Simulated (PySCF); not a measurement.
Chain-length series, n-germane fluoro/fluoro (end groups after the name). All species are isolated molecules in the gas phase. One relaxed conformer stands for each flexible species; it need not be the lowest. Strings in code marks are SMILES.

The numbers are results of PySCF with PBE0-D3(BJ)/def2-TZVP // PBE-D3(BJ)/def2-SVP, not measurements. 

```json
[
 {"n": "2", "species": "`[F][GeH2][GeH2][F]` (F–Ge–Ge–F torsion 177°)", "LUMO (eV)": "-1.38"},
 {"n": "3", "species": "`[GeH2]([GeH2][F])[GeH2][F]` (F–Ge–Ge–Ge torsion 178°, Ge–Ge–Ge–F torsion 178°)", "LUMO (eV)": "-1.45"},
 {"n": "4", "species": "`[GeH2]([GeH2][GeH2][F])[GeH2][F]`", "LUMO (eV)": "-1.40"},
 {"n": "5", "species": "`[F][GeH2][GeH2][GeH2][GeH2][GeH2][F]`", "LUMO (eV)": "-1.54"},
 {"n": "6", "species": "`[F][GeH2][GeH2][GeH2][GeH2][GeH2][GeH2][F]`", "LUMO (eV)": "-1.62"},
 {"n": "7", "species": "`[F][GeH2][GeH2][GeH2][GeH2][GeH2][GeH2][GeH2][F]`", "LUMO (eV)": "-1.65"},
 {"n": "8", "species": "`[F][GeH2][GeH2][GeH2][GeH2][GeH2][GeH2][GeH2][GeH2][F]`", "LUMO (eV)": "-1.69"}
]
```

Task: Fit the LUMO to a + b/n by least squares and give the limit of the infinite chain.

Result: a = -1.73 eV and b = 0.80 eV, with a largest residual of 0.13 eV. The limit a is a rough one, since such series level off at large n.
